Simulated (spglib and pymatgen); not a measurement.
Here is the system:

```xyz
24
Lattice="6.3108 0.0000 0.0000 -3.1554 5.4653 0.0000 0.0000 0.0000 6.5824" Properties=species:S:1:pos:R:3 pbc="T T T"
Dy     4.1835     0.0000     1.6456
Dy     2.1273     0.0000     4.9368
Dy    -2.0917     3.6230     1.6456
Dy    -1.0636     1.8423     4.9368
Dy     1.0636     1.8423     1.6456
Dy     2.0917     3.6230     4.9368
H     -1.0344     5.2948     2.6947
H      4.1898     0.1705     3.8877
H     -0.9128     1.9220     2.6947
H      4.0682     3.5432     3.8877
H      1.9473     3.7137     2.6947
H      1.2081     1.7516     3.8877
H      5.1027     1.7516     0.5965
H     -1.9473     3.7137     5.9859
H      2.1209     0.1705     0.5965
H      1.0344     5.2948     5.9859
H      2.2425     3.5432     0.5965
H      0.9128     1.9220     5.9859
H      0.0000     0.0000     1.6456
H      0.0000     0.0000     4.9368
H      3.1554     1.8218     2.0573
H      0.0000     3.6435     4.5252
H      0.0000     3.6435     1.2339
H      3.1554     1.8218     5.3485
```

**Question.** Determine the space group and list the independent atoms.

**Answer.** Trigonal, point group -3m, Pearson symbol hP24; the primitive cell holds 24 atoms. Sites, in one of the equivalent choices of origin:

Space group P-3c1 (No. 165); a = b = 6.3108 Å, c = 6.5824 Å, α = β = 90.00°, γ = 120.00°

```
atom  site  symmetry       x       y       z
----  ----  --------  ------  ------  ------
Dy      6f       .2.  0.3371  0.3371  0.2500
H      12g         1  0.3517  0.0312  0.0906
H       2a       32.  0.0000  0.0000  0.2500
H       4d       3..  0.3333  0.6667  0.1875
```

Structure: Materials Project mp-1191571, relaxed with DFT. By spglib and pymatgen, symprec 0.01 Å.
